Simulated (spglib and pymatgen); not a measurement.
Consider the following.

```yaml
crystal:
  lattice:
    - [5.16899, 0.00000, 0.00000]
    - [0.00000, 8.98292, 0.00000]
    - [0.00000, 0.00000, 9.80931]
  atoms:
    - { symbol: Er, position: [0.48330, 0.60350, 0.53370] }
    - { symbol: Er, position: [0.01670, 0.39650, 0.03370] }
    - { symbol: Er, position: [0.98330, 0.89650, 0.46630] }
    - { symbol: Er, position: [0.51670, 0.10350, 0.96630] }
    - { symbol: Er, position: [0.96030, 0.78070, 0.87260] }
    - { symbol: Er, position: [0.53970, 0.21930, 0.37260] }
    - { symbol: Er, position: [0.46030, 0.71930, 0.12740] }
    - { symbol: Er, position: [0.03970, 0.28070, 0.62740] }
    - { symbol: W, position: [0.46200, 0.99510, 0.65350] }
    - { symbol: W, position: [0.03800, 0.00490, 0.15350] }
    - { symbol: W, position: [0.96200, 0.50490, 0.34650] }
    - { symbol: W, position: [0.53800, 0.49510, 0.84650] }
    - { symbol: O, position: [0.25300, 0.08980, 0.50470] }
    - { symbol: O, position: [0.24700, 0.91020, 0.00470] }
    - { symbol: O, position: [0.75300, 0.41020, 0.49530] }
    - { symbol: O, position: [0.74700, 0.58980, 0.99530] }
    - { symbol: O, position: [0.73440, 0.11490, 0.56830] }
    - { symbol: O, position: [0.76560, 0.88510, 0.06830] }
    - { symbol: O, position: [0.23440, 0.38510, 0.43170] }
    - { symbol: O, position: [0.26560, 0.61490, 0.93170] }
    - { symbol: O, position: [0.58770, 0.84260, 0.53090] }
    - { symbol: O, position: [0.91230, 0.15740, 0.03090] }
    - { symbol: O, position: [0.08770, 0.65740, 0.46910] }
    - { symbol: O, position: [0.41230, 0.34260, 0.96910] }
    - { symbol: O, position: [0.19500, 0.85850, 0.26490] }
    - { symbol: O, position: [0.30500, 0.14150, 0.76490] }
    - { symbol: O, position: [0.69500, 0.64150, 0.73510] }
    - { symbol: O, position: [0.80500, 0.35850, 0.23510] }
    - { symbol: O, position: [0.82270, 0.04600, 0.30000] }
    - { symbol: O, position: [0.67730, 0.95400, 0.80000] }
    - { symbol: O, position: [0.32270, 0.45400, 0.70000] }
    - { symbol: O, position: [0.17730, 0.54600, 0.20000] }
    - { symbol: O, position: [0.32130, 0.13780, 0.18130] }
    - { symbol: O, position: [0.17870, 0.86220, 0.68130] }
    - { symbol: O, position: [0.82130, 0.36220, 0.81870] }
    - { symbol: O, position: [0.67870, 0.63780, 0.31870] }
```

**Question.** Determine the space group and list the independent atoms.

**Answer.** Orthorhombic, point group 222, Pearson symbol oP36; the primitive cell holds 36 atoms. Sites, in one of the equivalent choices of origin:

Space group P2₁2₁2₁ (No. 19); a = 5.169 Å, b = 8.983 Å, c = 9.809 Å, α = β = γ = 90.00°

```
atom  site  symmetry       x       y       z
----  ----  --------  ------  ------  ------
Er      4a         1  0.0167  0.3965  0.0337
Er      4a         1  0.0397  0.2807  0.6274
W       4a         1  0.0380  0.0049  0.1535
O       4a         1  0.2530  0.0898  0.5047
O       4a         1  0.2344  0.3851  0.4317
O       4a         1  0.9123  0.1574  0.0309
O       4a         1  0.3050  0.1415  0.7649
O       4a         1  0.1773  0.5460  0.2000
O       4a         1  0.3213  0.1378  0.1813
```

Structure: Materials Project mp-17426, relaxed with DFT. By spglib and pymatgen, symprec 0.01 Å.
